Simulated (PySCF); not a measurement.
ReO2F, SMILES [O]=[Re]([F])=[O] (connectivity only; charge and spin as stated), neutral, multiplicity 3.

The structure is a stationary point at B3LYP-D3(BJ)/def2-TZVP. The spin state was assumed, not searched. The def2 effective core potentials stand for the cores of Re; spin–orbit coupling is left out.

These are TDA-PBE/def2-SVPD (PySCF) values and carry that method's errors.

Vertical excitations. The molecule is in vacuum.

| state | energy (eV) | λ (nm) | f | main pairs |
|---|---|---|---|---|
| root 1 | 1.67 | 744 | 0.002 | α HOMO→LUMO 97 % |
| root 2 | 2.70 | 459 | 0.001 | β HOMO→LUMO 100 % |
| root 3 | 3.25 | 381 | 0.000 | α HOMO−1→LUMO 97 % |
| root 4 | 3.39 | 365 | 0.002 | β HOMO−1→LUMO 99 % |
| root 5 | 3.53 | 352 | 0.003 | α HOMO→LUMO+1 73 %, β HOMO−2→LUMO 25 % |
| root 6 | 3.63 | 342 | 0.003 | α HOMO→LUMO+1 25 %, β HOMO−2→LUMO 74 % |
| root 7 | 3.84 | 323 | 0.001 | α HOMO−2→LUMO 90 %, β HOMO→LUMO+2 9 % |
| root 8 | 3.91 | 317 | 0.000 | β HOMO→LUMO+1 99 % |
| root 9 | 4.04 | 307 | 0.000 | α HOMO→LUMO+2 95 % |
| root 10 | 4.14 | 300 | 0.001 | β HOMO−3→LUMO 99 % |
Unrestricted roots are not spin-pure.
